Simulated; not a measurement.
# Ta(100) with 4 layers of random Ta-Au, 2x2: scattering by chemical disorder

Wanted: resistance against the alloy's length, first Ta(100) with 4 layers of random Ta-Au, 2x2.

Main program and level: unnamed code; plane-wave DFT, PBE, PAW files; ballistic transport by layer matching (Landauer), zero bias; PAW set soft_1.

### Step 1. The structure

The cell holds 56 atoms: 44 Ta and 12 Au. Its edges and angles: a = 6.605 Å, b = 6.605 Å, c = 23.118 Å, α = 90.0°, β = 90.0°, γ = 90.0°. It derives from Ta. Regions: lead, 40 atoms (40 Ta); scattering region, 16 atoms (12 Au and 4 Ta). The structure is stacked along c, and the current runs across the ab planes.

### Step 2. With 4 alloy layers

In 4 layers a share of 0.75 of the sites is given to Au at random. The layers about the cell's end stay perfect and serve as the lead. Energies from -0.05 to 0.05 eV in steps of 0.05 eV are too few for the program's thermal sum, so it prints no conductance; for a metal the transmission near the Fermi level serves, at a fraction of the cost.

The input, input.yaml:

```yaml
crystal:
  lattice:
    - [6.60512, 0.0, 0.0]
    - [0.0, 6.60512, 0.0]
    - [0.0, 0.0, 23.11792]
  atoms:
    - { symbol: Ta, position: [0.0, 0.0, 0.0357142857] }
    - { symbol: Ta, position: [0.0, 0.5, 0.0357142857] }
    - { symbol: Ta, position: [0.5, 0.0, 0.0357142857] }
    - { symbol: Ta, position: [0.5, 0.5, 0.0357142857] }
    - { symbol: Ta, position: [0.25, 0.25, 0.1071428571] }
    - { symbol: Ta, position: [0.25, 0.75, 0.1071428571] }
    - { symbol: Ta, position: [0.75, 0.25, 0.1071428571] }
    - { symbol: Ta, position: [0.75, 0.75, 0.1071428571] }
    - { symbol: Ta, position: [0.0, 0.0, 0.1785714286] }
    - { symbol: Ta, position: [0.0, 0.5, 0.1785714286] }
    - { symbol: Ta, position: [0.5, 0.0, 0.1785714286] }
    - { symbol: Ta, position: [0.5, 0.5, 0.1785714286] }
    - { symbol: Ta, position: [0.25, 0.25, 0.25] }
    - { symbol: Ta, position: [0.25, 0.75, 0.25] }
    - { symbol: Ta, position: [0.75, 0.25, 0.25] }
    - { symbol: Ta, position: [0.75, 0.75, 0.25] }
    - { symbol: Ta, position: [0.0, 0.0, 0.3214285714] }
    - { symbol: Ta, position: [0.0, 0.5, 0.3214285714] }
    - { symbol: Ta, position: [0.5, 0.0, 0.3214285714] }
    - { symbol: Ta, position: [0.5, 0.5, 0.3214285714] }
    - { symbol: Au, position: [0.25, 0.25, 0.3928571429] }
    - { symbol: Ta, position: [0.25, 0.75, 0.3928571429] }
    - { symbol: Au, position: [0.75, 0.25, 0.3928571429] }
    - { symbol: Au, position: [0.75, 0.75, 0.3928571429] }
    - { symbol: Au, position: [0.0, 0.0, 0.4642857143] }
    - { symbol: Ta, position: [0.0, 0.5, 0.4642857143] }
    - { symbol: Au, position: [0.5, 0.0, 0.4642857143] }
    - { symbol: Au, position: [0.5, 0.5, 0.4642857143] }
    - { symbol: Au, position: [0.25, 0.25, 0.5357142857] }
    - { symbol: Au, position: [0.25, 0.75, 0.5357142857] }
    - { symbol: Ta, position: [0.75, 0.25, 0.5357142857] }
    - { symbol: Au, position: [0.75, 0.75, 0.5357142857] }
    - { symbol: Au, position: [0.0, 0.0, 0.6071428571] }
    - { symbol: Au, position: [0.0, 0.5, 0.6071428571] }
    - { symbol: Ta, position: [0.5, 0.0, 0.6071428571] }
    - { symbol: Au, position: [0.5, 0.5, 0.6071428571] }
    - { symbol: Ta, position: [0.25, 0.25, 0.6785714286] }
    - { symbol: Ta, position: [0.25, 0.75, 0.6785714286] }
    - { symbol: Ta, position: [0.75, 0.25, 0.6785714286] }
    - { symbol: Ta, position: [0.75, 0.75, 0.6785714286] }
    - { symbol: Ta, position: [0.0, 0.0, 0.75] }
    - { symbol: Ta, position: [0.0, 0.5, 0.75] }
    - { symbol: Ta, position: [0.5, 0.0, 0.75] }
    - { symbol: Ta, position: [0.5, 0.5, 0.75] }
    - { symbol: Ta, position: [0.25, 0.25, 0.8214285714] }
    - { symbol: Ta, position: [0.25, 0.75, 0.8214285714] }
    - { symbol: Ta, position: [0.75, 0.25, 0.8214285714] }
    - { symbol: Ta, position: [0.75, 0.75, 0.8214285714] }
    - { symbol: Ta, position: [0.0, 0.0, 0.8928571429] }
    - { symbol: Ta, position: [0.0, 0.5, 0.8928571429] }
    - { symbol: Ta, position: [0.5, 0.0, 0.8928571429] }
    - { symbol: Ta, position: [0.5, 0.5, 0.8928571429] }
    - { symbol: Ta, position: [0.25, 0.25, 0.9642857143] }
    - { symbol: Ta, position: [0.25, 0.75, 0.9642857143] }
    - { symbol: Ta, position: [0.75, 0.25, 0.9642857143] }
    - { symbol: Ta, position: [0.75, 0.75, 0.9642857143] }
kpoints:
  mp_grid: { grid: [4, 4, 1] }
hamiltonian:
  xc: pbe
  pseudopotentials: { kind: paw, paw: { folder: soft_1 } }
scf:
  occupations: { method: fermi_dirac, width: 0.1 }
output:
  transmission: { leads: [[0, 4]], kmesh: [8, 8], e_range: [-0.05, 0.05], de: 0.05 }
  write_potential: true
  write_density: true
  volumetric_format: npy
```

Launch:

```bash
$ dft run input.yaml --threads 4 --pin off --max-ram 15360MiB --backend cpu --events-out ev --progress --plain --runs-dir out
```

Numbers of over 12 decimals in the logs are rounded to 6 here.

Log:

```text
Engine: dft, aarch64-unknown-linux-gnu
Pseudopotentials: kind: paw
Pseudopotential: Ta, paw, valence charge 13, recommended cutoff 420 eV (normal), soft_1/Ta.paw
Pseudopotential: Au, paw, valence charge 19, recommended cutoff 420 eV (normal), soft_1/Au.paw
Functional definition: PBE
  parameter kappa = 0.804
  parameter beta = 0.066725
  exchange = pbe_x(kappa = kappa, mu = beta*pi^2/3)
  correlation = pbe_c(beta = beta)
Crystal: 56 atoms, lattice volume = 1008.580 Å³
Basis set: ecut = 420 eV, 19677 PW (Γ)
Bands: 480, of which v1, the nominal top of the filled ones, is band 400 counted from 1 (399 counted from 0)
Symmetry: 4 space group operations
Space group: C2/m (ITA 12), of the structure as read, at distance tolerance 1.0e-4 Å
k-points: 7 of 16
Non-local potential: Ta, projectors of the file, l = 0: 3, l = 1: 2, l = 2: 2, l = 3: 1
Non-local potential: Au, projectors of the file, l = 0: 3, l = 1: 2, l = 2: 2, l = 3: 1
PAW form: soft (Blöchl's): semilocal exchange-correlation on the pseudo side does not see the compensation charge
PAW one-centre angular grid: Ta, 590 points (default); XC on 64 Gauss nodes
PAW one-centre angular grid: Au, 590 points (default); XC on 64 Gauss nodes
Initial density: superposition of atomic densities (chi_scale 0.1, normalization cell, long waves of neutral atoms (reshape's long-wave potential 28.79 eV rms, cloud 3.06 Å wide))
Initial wavefunctions: pseudopotential atomic-orbital guess
Functional: x = pbe(κ = 0.804, μ = 0.219515), c = pbe(β = 0.066725)
SCF iter   1: F=—  HF=-595600.092998 eV  |F-HF|=—  |Δ(HF+E_count)|=         —  Δρ=4.83e-1  dr2=5.05e4  ethr=3.10e-3  ⟨swp⟩=6.6  Hψ=12026  notcnv=0
preconditioner: auto → Kerker (q_TF=auto, 2.625 Å⁻¹)  [metal: Δε(μ)=0.003 eV  Ē_g=5.496 eV  σ=0.100 eV  W_gap=0.01  n_scr=302 (ndim 8)  ℏωp=21.9 eV  f_vac=0.000  D(μ)=62.44/eV (n_scr^D=644)]
SCF iter   2: F=—  HF=-594948.176794 eV  |F-HF|=—  |Δ(HF+E_count)|=    6.52e2  Δρ=1.20e-1  dr2=1.90e3  ethr=3.10e-3  ⟨swp⟩=15.4  Hψ=28048  notcnv=0  defer=12
SCF iter   3: F=—  HF=-594902.181702 eV  |F-HF|=—  |Δ(HF+E_count)|=    4.60e1  Δρ=5.78e-2  dr2=8.66e2  ethr=3.10e-3  ⟨swp⟩=5.6  Hψ=8805  notcnv=0  defer=120
SCF iter   4: F=—  HF=-594882.331521 eV  |F-HF|=—  |Δ(HF+E_count)|=    1.99e1  Δρ=3.02e-2  dr2=4.60e1  ethr=3.10e-3  ⟨swp⟩=7.9  Hψ=10590  notcnv=0  defer=157
SCF iter   5: F=—  HF=-594879.000902 eV  |F-HF|=—  |Δ(HF+E_count)|=    3.33e0  Δρ=1.17e-2  dr2=3.18e1  ethr=3.10e-3  ⟨swp⟩=7.0  Hψ=5822  notcnv=0  defer=141
SCF iter   6: F=—  HF=-594877.600246 eV  |F-HF|=—  |Δ(HF+E_count)|=    1.40e0  Δρ=6.44e-3  dr2=1.44e0  ethr=3.10e-3  ⟨swp⟩=4.9  Hψ=4217  notcnv=0  defer=140
SCF iter   7: F=—  HF=-594877.481806 eV  |F-HF|=—  |Δ(HF+E_count)|=   1.18e-1  Δρ=2.12e-3  dr2=2.01e-1  ethr=1.80e-4  ⟨swp⟩=4.6  Hψ=5230  notcnv=0  defer=137
SCF iter   8: F=—  HF=-594877.462804 eV  |F-HF|=—  |Δ(HF+E_count)|=   1.90e-2  Δρ=7.62e-4  dr2=3.33e-2  ethr=2.51e-5  ⟨swp⟩=1.9  Hψ=3743  notcnv=0  defer=133
SCF iter   9: F=—  HF=-594877.459900 eV  |F-HF|=—  |Δ(HF+E_count)|=   2.90e-3  Δρ=1.58e-4  dr2=4.33e-3  ethr=4.16e-6  ⟨swp⟩=2.3  Hψ=4693  notcnv=0  defer=133
SCF iter  10: F=—  HF=-594877.459779 eV  |F-HF|=—  |Δ(HF+E_count)|=   1.22e-4  Δρ=4.13e-5  dr2=6.42e-5  ethr=5.41e-7  ⟨swp⟩=2.4  Hψ=3437  notcnv=0  defer=132
SCF iter  11: F=—  HF=-594877.459242 eV  |F-HF|=—  |Δ(HF+E_count)|=   5.37e-4  Δρ=1.22e-5  dr2=3.46e-6  ethr=8.03e-9  ⟨swp⟩=3.0  Hψ=5039  notcnv=0  defer=132
SCF iter  12: F=—  HF=-594877.459241 eV  |F-HF|=—  |Δ(HF+E_count)|=   4.71e-7  Δρ=2.36e-6  dr2=1.10e-7  ethr=4.32e-10  ⟨swp⟩=2.4  Hψ=5804  notcnv=0  defer=132
SCF iter  13: F=-594877.459241 eV  HF=-594877.459241 eV  |F-HF|=4.07e-9  |Δ(HF+E_count)|=   1.82e-8  Δρ=5.20e-7  dr2=5.49e-9  ethr=1.25e-11  ⟨swp⟩=15.6  Hψ=15571  notcnv=0
SCF 1 converged in 13 iterations: F = -594877.459241 eV  dr2 = 5.49e-9
  greatest PAW one-centre occupation: 1.000 electrons in one spin orbital (limit 2), on the Au atom at site 35 (counted from 0), in its partial waves of l = 0
transmission: 90 of 882 steps passed
transmission: 180 of 882 steps passed
[...]
transmission: 882 of 882 steps passed
SCF converged after 13 iterations
Free energy (F): -594877.459241 eV
Harris-Foulkes:  -594877.459241 eV  (|F-HF|=4.07e-9)
Internal energy: -594875.538137 eV  (E = F + TS)
E sigma→0 (E₀):  -594876.498689 eV
Entropy (-TS):   -1.921104 eV (-34.305 meV/atom)
Fermi energy:    18.918255 eV
--- Per-component energies (eV) ---
  E_band       = -7521.231215
  E_kinetic    = 24215.950697
  E_local      = -68103.465288  (includes V_loc(G=0)·N_el)
  E_nonlocal   = 668.564114
  E_hartree    = 29190.526077
  E_xc         = -16719.178469
  E_vxc        = -13419.192666  (∫ρ·V_xc dr)
  E_paw        = -482166.233836  (= ΣΔE_a)
  E_vpaw       = -9264.170192  (= ΣTr[D̂ρ^β])
  E_aug_tail   = 0.023829  (compensation charges beyond the density's cutoff)
  E_ewald      = -81961.725261
  E_smearing   = -1.921104  (= −TS)
  E_closure    = 0.000000  (closes the sum)
  Σ components = -594877.459241   (vs F -594877.459241, Δ=0.00e0)
--- Band table (eV; the first three rows and the last of 7) ---
  k-point 0: bands = [... 396 lower, 19.3298, 19.3854, 19.4326, 19.4511, 19.4543, 19.4700, 19.5067, 19.5487, ... 76 higher]
  k-point 1: bands = [... 396 lower, 19.0736, 19.0948, 19.1402, 19.1739, 19.2043, 19.2152, 19.2641, 19.2783, ... 76 higher]
  k-point 2: bands = [... 396 lower, 18.7420, 18.7938, 18.8693, 18.8712, 18.8720, 18.9276, 18.9434, 18.9628, ... 76 higher]
  k-point 6: bands = [... 396 lower, 18.2227, 18.2411, 18.2446, 18.2458, 18.2539, 18.3682, 18.4482, 18.4685, ... 76 higher]
--- Transmission ---
  basis      : 377 plane waves across, 42 finite elements along
  points     : 21, standing for a mesh of 8 x 8
  energies   : 3 from -0.050000 to 0.050000 eV about the Fermi level, 0.050000 eV apart; the leads are filled to 0.000000 eV, and channels, transmission and decay are at 0.000000 eV
  crystal 0  : Ta4, at the sites [0, 4], period 1.6513 Å, over 16.51 Å; its Hamiltonian steps by up to 12.4 meV
    offset         : up to 0.0000 Å between an atom of the period and one for which it stands
    channels       : 1.048438e1 a spin
    conductance    : none, the energies end too early or step too widely for 300 K: set another output.transmission.e_range or a lower de, or, where they end at an eighth of basis.ecutwfc, a higher one
  junction   : crystal 0 to crystal 0, 0.70 to 22.16 Å
    transmission   : 2.893419e0 a spin
    conductance    : none, the energies end too early or step too widely for 300 K: set another output.transmission.e_range or a lower de, or, where they end at an eighth of basis.ecutwfc, a higher one
```

Elapsed: 15 min, on 4 threads of Arm Neoverse V1, shared host; peak memory 8.8 GiB; 48 min of CPU time.

This step gave:

```
free energy                                    : -594877.4592 eV
energy at zero smearing                        : -594876.4987 eV
Fermi energy                                   : 18.92 eV
cell area                                      : 43.63 Å²
transmission per spin nearest the Fermi level  : 2.893
open channels per spin nearest the Fermi level : 10.48
step of the lead's potential                   : 12.4 meV
```

Per spin. The transmission, zone mean by energy, zero at the Fermi level:

```csv
energy (eV),"transmission, zone mean"
-0.0500,2.97
0.0000,2.89
0.0500,2.81
```

Per spin. Open channels, zone mean, lead against energy, zero at the Fermi level:

```csv
energy (eV),"open channels, zone mean, lead"
-0.0500,10.3
0.0000,10.5
0.0500,9.98
```

Transmission over k1 and k2. At 0.0000 eV from the Fermi level.

Ten even steps from '_' (1.06) to '@' (4.17):
```
____::**%%%%--..
..::##%%%%@@**--
++**%%##%%@@@@%%
**%%%%%%%%%%%%%%
++%%@@@@%%##%%**
..--**@@%%%%##::
__..--%%%%**::__
____..++**++..__
```
Columns: k1 (b1) from -0.5 to 0.375; rows upwards: k2 (b2) from -0.5 to 0.375.

Open channels over k1 and k2. At 0.0000 eV from the Fermi level.

Values, 8 rows by 8 columns:
```
 6.0  4.0  9.0 12.0 12.0 12.0  9.0  4.0
 8.0  9.0 13.0 14.0 14.0 14.0 13.0  9.0
10.0 12.0 14.0 11.0 11.0 11.0 14.0 12.0
10.0 12.0 14.0 11.0 11.0 11.0 14.0 12.0
10.0 12.0 14.0 11.0 11.0 11.0 14.0 12.0
 8.0  9.0 13.0 14.0 14.0 14.0 13.0  9.0
 6.0  4.0  9.0 12.0 12.0 12.0  9.0  4.0
 4.0  6.0  8.0 10.0 10.0 10.0  8.0  6.0
```
Columns: k1 (b1) from -0.5 to 0.375; rows upwards: k2 (b2) from -0.5 to 0.375.

Over the solved energies the transmission per spin lies between 2.81 and 2.97, out of 10.3 channels of the lead on average (up to 10.5).

### Step 3. With 8 alloy layers

In 8 layers a share of 0.75 of the sites is given to Au at random. A fresh draw is used; the growth of the resistance with length is what counts.

System of this step: Ta(100) with 8 layers of random Ta-Au, 2x2. The cell holds 72 atoms: 48 Ta and 24 Au. Its edges and angles: a = 6.605 Å, b = 6.605 Å, c = 29.723 Å, α = 90.0°, β = 90.0°, γ = 90.0°. It derives from Ta. Regions: lead, 40 atoms (40 Ta); scattering region, 32 atoms (8 Ta and 24 Au). The structure is stacked along c, and the current runs across the ab planes.

The input, input.yaml:

```yaml
crystal:
  lattice:
    - [6.60512, 0.0, 0.0]
    - [0.0, 6.60512, 0.0]
    - [0.0, 0.0, 29.72304]
  atoms:
    - { symbol: Ta, position: [0.0, 0.0, 0.0277777778] }
    - { symbol: Ta, position: [0.0, 0.5, 0.0277777778] }
    - { symbol: Ta, position: [0.5, 0.0, 0.0277777778] }
    - { symbol: Ta, position: [0.5, 0.5, 0.0277777778] }
    - { symbol: Ta, position: [0.25, 0.25, 0.0833333333] }
    - { symbol: Ta, position: [0.25, 0.75, 0.0833333333] }
    - { symbol: Ta, position: [0.75, 0.25, 0.0833333333] }
    - { symbol: Ta, position: [0.75, 0.75, 0.0833333333] }
    - { symbol: Ta, position: [0.0, 0.0, 0.1388888889] }
    - { symbol: Ta, position: [0.0, 0.5, 0.1388888889] }
    - { symbol: Ta, position: [0.5, 0.0, 0.1388888889] }
    - { symbol: Ta, position: [0.5, 0.5, 0.1388888889] }
    - { symbol: Ta, position: [0.25, 0.25, 0.1944444444] }
    - { symbol: Ta, position: [0.25, 0.75, 0.1944444444] }
    - { symbol: Ta, position: [0.75, 0.25, 0.1944444444] }
    - { symbol: Ta, position: [0.75, 0.75, 0.1944444444] }
    - { symbol: Ta, position: [0.0, 0.0, 0.25] }
    - { symbol: Ta, position: [0.0, 0.5, 0.25] }
    - { symbol: Ta, position: [0.5, 0.0, 0.25] }
    - { symbol: Ta, position: [0.5, 0.5, 0.25] }
    - { symbol: Ta, position: [0.25, 0.25, 0.3055555556] }
    - { symbol: Au, position: [0.25, 0.75, 0.3055555556] }
    - { symbol: Au, position: [0.75, 0.25, 0.3055555556] }
    - { symbol: Au, position: [0.75, 0.75, 0.3055555556] }
    - { symbol: Au, position: [0.0, 0.0, 0.3611111111] }
    - { symbol: Au, position: [0.0, 0.5, 0.3611111111] }
    - { symbol: Au, position: [0.5, 0.0, 0.3611111111] }
    - { symbol: Ta, position: [0.5, 0.5, 0.3611111111] }
    - { symbol: Au, position: [0.25, 0.25, 0.4166666667] }
    - { symbol: Au, position: [0.25, 0.75, 0.4166666667] }
    - { symbol: Au, position: [0.75, 0.25, 0.4166666667] }
    - { symbol: Ta, position: [0.75, 0.75, 0.4166666667] }
    - { symbol: Au, position: [0.0, 0.0, 0.4722222222] }
    - { symbol: Au, position: [0.0, 0.5, 0.4722222222] }
    - { symbol: Ta, position: [0.5, 0.0, 0.4722222222] }
    - { symbol: Au, position: [0.5, 0.5, 0.4722222222] }
    - { symbol: Au, position: [0.25, 0.25, 0.5277777778] }
    - { symbol: Au, position: [0.25, 0.75, 0.5277777778] }
    - { symbol: Au, position: [0.75, 0.25, 0.5277777778] }
    - { symbol: Au, position: [0.75, 0.75, 0.5277777778] }
    - { symbol: Ta, position: [0.0, 0.0, 0.5833333333] }
    - { symbol: Au, position: [0.0, 0.5, 0.5833333333] }
    - { symbol: Ta, position: [0.5, 0.0, 0.5833333333] }
    - { symbol: Au, position: [0.5, 0.5, 0.5833333333] }
    - { symbol: Au, position: [0.25, 0.25, 0.6388888889] }
    - { symbol: Au, position: [0.25, 0.75, 0.6388888889] }
    - { symbol: Au, position: [0.75, 0.25, 0.6388888889] }
    - { symbol: Au, position: [0.75, 0.75, 0.6388888889] }
    - { symbol: Au, position: [0.0, 0.0, 0.6944444444] }
    - { symbol: Au, position: [0.0, 0.5, 0.6944444444] }
    - { symbol: Ta, position: [0.5, 0.0, 0.6944444444] }
    - { symbol: Ta, position: [0.5, 0.5, 0.6944444444] }
    - { symbol: Ta, position: [0.25, 0.25, 0.75] }
    - { symbol: Ta, position: [0.25, 0.75, 0.75] }
    - { symbol: Ta, position: [0.75, 0.25, 0.75] }
    - { symbol: Ta, position: [0.75, 0.75, 0.75] }
    - { symbol: Ta, position: [0.0, 0.0, 0.8055555556] }
    - { symbol: Ta, position: [0.0, 0.5, 0.8055555556] }
    - { symbol: Ta, position: [0.5, 0.0, 0.8055555556] }
    - { symbol: Ta, position: [0.5, 0.5, 0.8055555556] }
    - { symbol: Ta, position: [0.25, 0.25, 0.8611111111] }
    - { symbol: Ta, position: [0.25, 0.75, 0.8611111111] }
    - { symbol: Ta, position: [0.75, 0.25, 0.8611111111] }
    - { symbol: Ta, position: [0.75, 0.75, 0.8611111111] }
    - { symbol: Ta, position: [0.0, 0.0, 0.9166666667] }
    - { symbol: Ta, position: [0.0, 0.5, 0.9166666667] }
    - { symbol: Ta, position: [0.5, 0.0, 0.9166666667] }
    - { symbol: Ta, position: [0.5, 0.5, 0.9166666667] }
    - { symbol: Ta, position: [0.25, 0.25, 0.9722222222] }
    - { symbol: Ta, position: [0.25, 0.75, 0.9722222222] }
    - { symbol: Ta, position: [0.75, 0.25, 0.9722222222] }
    - { symbol: Ta, position: [0.75, 0.75, 0.9722222222] }
kpoints:
  mp_grid: { grid: [4, 4, 1] }
hamiltonian:
  xc: pbe
  pseudopotentials: { kind: paw, paw: { folder: soft_1 } }
scf:
  occupations: { method: fermi_dirac, width: 0.1 }
output:
  transmission: { leads: [[0, 4]], kmesh: [8, 8], e_range: [-0.05, 0.05], de: 0.05 }
  write_potential: true
  write_density: true
  volumetric_format: npy
```

Log:

```text
[...]
Crystal: 72 atoms, lattice volume = 1296.745 Å³
Basis set: ecut = 420 eV, 25307 PW (Γ)
Bands: 648, of which v1, the nominal top of the filled ones, is band 540 counted from 1 (539 counted from 0)
Symmetry: 1 space group operations
[...]
k-points: 10 of 16 (time reversal used)
[...]
SCF iter   1: F=—  HF=-793202.779941 eV  |F-HF|=—  |Δ(HF+E_count)|=         —  Δρ=5.03e-1  dr2=1.05e5  ethr=3.10e-3  ⟨swp⟩=6.0  Hψ=21739  notcnv=0
[...]
SCF iter  15: F=-792424.683377 eV  HF=-792424.683377 eV  |F-HF|=5.25e-8  |Δ(HF+E_count)|=   2.28e-8  Δρ=6.94e-7  dr2=5.50e-8  ethr=9.26e-12  ⟨swp⟩=13.4  Hψ=27390  notcnv=0
SCF 1 converged in 15 iterations: F = -792424.683377 eV  dr2 = 5.50e-8
[...]
transmission: 183 of 1768 steps passed
transmission: 357 of 1768 steps passed
[...]
transmission: 1768 of 1768 steps passed
SCF converged after 15 iterations
Free energy (F): -792424.683377 eV
[...]
Internal energy: -792422.400000 eV  (E = F + TS)
E sigma→0 (E₀):  -792423.541689 eV
Entropy (-TS):   -2.283377 eV (-31.714 meV/atom)
Fermi energy:    19.021718 eV
[...]
--- Band table (eV; the first three rows and the last of 10) ---
  k-point 0: bands = [... 536 lower, 19.3647, 19.4092, 19.4644, 19.4997, 19.5266, 19.5528, 19.5855, 19.5942, ... 104 higher]
  k-point 1: bands = [... 536 lower, 19.1346, 19.1933, 19.2336, 19.2364, 19.2701, 19.3116, 19.3290, 19.3403, ... 104 higher]
  k-point 2: bands = [... 536 lower, 18.8602, 18.8878, 18.9188, 18.9437, 18.9796, 19.0097, 19.0399, 19.0556, ... 104 higher]
  k-point 9: bands = [... 536 lower, 18.4234, 18.4584, 18.5104, 18.5281, 18.6276, 18.6667, 18.6835, 18.6882, ... 104 higher]
--- Transmission ---
  basis      : 377 plane waves across, 52 finite elements along
  points     : 34, standing for a mesh of 8 x 8
[...]
channels       : 1.048438e1 a spin
[...]
junction   : crystal 0 to crystal 0, 0.70 to 28.77 Å
    transmission   : 1.569572e0 a spin
[...]
```

Run time: 40 min. Hardware: 4 threads; peak memory 9.4 GiB; 2.3 h of CPU time.

Numbers from this step:

* free energy: -792424.6834 eV
* energy at zero smearing: -792423.5417 eV
* Fermi energy: 19.02 eV
* transmission per spin nearest the Fermi level: 1.570
* step of the lead's potential: 6.6 meV

Per spin. The transmission, zone mean by energy, zero at the Fermi level:

```csv
energy (eV),"transmission, zone mean"
-0.0500,1.53
0.0000,1.57
0.0500,1.52
```

Over the solved energies the transmission per spin lies between 1.52 and 1.57, out of 10.3 channels of the lead on average (up to 10.5).

(Continued in part 2 of 2.)

[Logs are printed without paths, hosts, clocks, repeated set-up lines and the standing remarks that a program may print on its own settings, such as how far it seeks lower states.]

[Hosts, paths, dates, database ids (printed as entryN), source tags and the programs' standing remarks are cut or masked in the printed files.]
